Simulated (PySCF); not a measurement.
Gas-phase reaction: Si + 2 C3H8 = (CH3)3SiH + C3H6 (cyclic)

Method: PySCF energies plus ideal-gas RRHO corrections (1 bar). † marks an energy on the PBE0/def2-TZVP geometry and frequencies; other levels use their own. MP2 and CCSD(T) freeze the core. 6-31G* has spherical d functions here. Open shells (unrestricted): Si (multiplicity 3, electronic degeneracy 9); the rest are closed-shell singlets. Spin-orbit splitting is ignored; it lowers the true energy and changes the entropy of Si. B3LYP is the form with VWN-RPA correlation. MP2 isn't extrapolated to the basis-set limit; its ΔH°(298 K) is -292.3 kJ in def2-SVP and -344.0 kJ in def2-TZVPP. CCSD(T) isn't extrapolated to the basis-set limit. The harmonic model lacks anharmonicity and excited electronic states, which grow with temperature; levels with a mode under 35 cm⁻¹ are left out. Internal rotation in C3H8, (CH3)3SiH is treated as a harmonic vibration of one conformer, which makes the entropy rough.

```
level              ΔE electronic, kJ  ΔH°(298 K), kJ  ΔS°(298 K), J/K  ΔG°(2500 K), kJ
-----------------  -----------------  --------------  ---------------  ---------------
B3LYP/6-31G*                    -263            -282             -136               10
CCSD(T)/def2-SVP†               -248            -267             -137               27
HF/def2-TZVP†                   -208            -227             -137               68
MP2/def2-SVP†                   -273            -292             -137                2
PBE0/def2-SVP†                  -303            -322             -137              -27
PBE0/def2-TZVP                  -321            -340             -137              -46
```
ΔH° is lowest at PBE0/def2-TZVP and highest at HF/def2-TZVP†. No reference value is set beside these.
